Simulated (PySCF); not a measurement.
Breaking a bond: AlF, singlet.

Computed with: UKS-PBE0 = unrestricted PBE0/cc-pVDZ (PySCF); RKS-BHandHLYP = restricted BHandHLYP/cc-pVDZ (PySCF); NEVPT2 = SC-NEVPT2 on CASSCF(10,8)/cc-pVDZ, all electrons correlated in PySCF.

Energies are in kJ/mol, each relative to the lowest point of its own curve near equilibrium.

| R / Å | UKS-PBE0 | RKS-BHandHLYP | NEVPT2 |
|---|---|---|---|
| 1.33 | 346.3 | 333.4 | 359.7 |
| 1.41 | 181.6 | 171.6 | 191.2 |
| 1.51 | 65.6 | 59.2 | 70.8 |
| 1.58 | 23.8 | 19.9 | 26.7 |
| 1.62 | 10.3 | 7.7 | 12.0 |
| 1.66 | 2.7 | 1.5 | 3.5 |
| 1.70 | 0.0 | 0.0 | 0.0 |
| 1.75 | 2.2 | 3.7 | 1.5 |
| 1.82 | 13.3 | 16.6 | 11.9 |
| 1.93 | 43.3 | 49.2 | 41.7 |
| 2.06 | 89.5 | 98.2 | 88.9 |
| 2.25 | 163.9 | 175.7 | 166.2 |
| 2.50 | 257.8 | 272.8 | 265.1 |
| 2.71 | 327.2 | 344.3 | 338.7 |
| 3.00 | 407.1 | 427.0 | 423.9 |
| 3.31 | 469.6 | 497.7 | 496.3 |
| 3.64 | 509.1 | 557.2 | 554.2 |
| 4.09 | 541.4 | 618.2 | — |
| 4.49 | 559.2 | 658.0 | — |
| 4.95 | 572.6 | 691.7 | — |
| 5.87 | 587.1 | 733.5 | — |
| 6.63 | 591.8 | 752.7 | — |

At the longest distance, 6.63 Å, RKS-BHandHLYP lies highest above its minimum (752.7 kJ/mol) and UKS-PBE0 lowest (591.8 kJ/mol).

Dashes: no converged value, or the column stops at the first point that the program doubted or that broke a chosen test of continuity, which isn't proof of a fault.

The unrestricted determinant behind UKS-PBE0 is spin-contaminated at 3.31 to 6.63 Å (<S²> up to 0.8, against 0.00 for a pure singlet). At the longest distance UKS-PBE0, RKS-BHandHLYP leaves fractional charges on the fragments, a sign of delocalisation error or of the restricted form. The restricted form behind RKS-BHandHLYP keeps the bonding electrons paired and can't separate into open-shell fragments.
